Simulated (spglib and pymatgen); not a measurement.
Simulated powder pattern, Co Kα, λ = 1.79026 Å (kinematic, ideal powder, no thermal factors, no anomalous dispersion; the 14 strongest lines at most, above 1 %, up to 2θ = 90°):

| 2θ (°) | I/Imax (%) |
|---|---|
| 33.67 | 99 |
| 33.97 | 100 |
| 39.23 | 46 |
| 39.30 | 20 |
| 56.28 | 17 |
| 56.74 | 56 |
| 57.08 | 13 |
| 67.39 | 29 |
| 67.68 | 12 |
| 67.86 | 11 |
| 67.93 | 25 |
| 70.80 | 9.0 |
| 71.50 | 8.7 |
| 84.34 | 8.9 |

Question: Pick the candidate that matches the pattern.
A) Gd3NbO7, Cmcm (No. 63), a = 7.4941 Å, b = 10.6464 Å, c = 7.5918 Å, α = β = γ = 90.00°
B) SrNbO3, Pnma (No. 62), a = 5.7302 Å, b = 8.1351 Å, c = 5.7267 Å, α = β = γ = 90.00°
C) NbBr3O, P2₁/c (No. 14), a = 3.9385 Å, b = 11.9369 Å, c = 12.5433 Å, α = γ = 90.00°, β = 107.76°
D) Gd6WO12, R-3, hexagonal axes (No. 148), a = b = 9.9036 Å, c = 9.4735 Å, α = β = 90.00°, γ = 120.00°

Answer: A, Gd3NbO7, Cmcm (No. 63), a = 7.4941 Å, b = 10.6464 Å, c = 7.5918 Å, α = β = γ = 90.00°

Other candidates: NbBr3O, DFT-relaxed, Materials Project mp-1220556; Gd6WO12, DFT-relaxed, Materials Project mp-753421; SrNbO3, DFT-relaxed, Materials Project mp-10339.

Structure: Materials Project mp-1191890, relaxed with DFT. By spglib and pymatgen, symprec 0.01 Å.
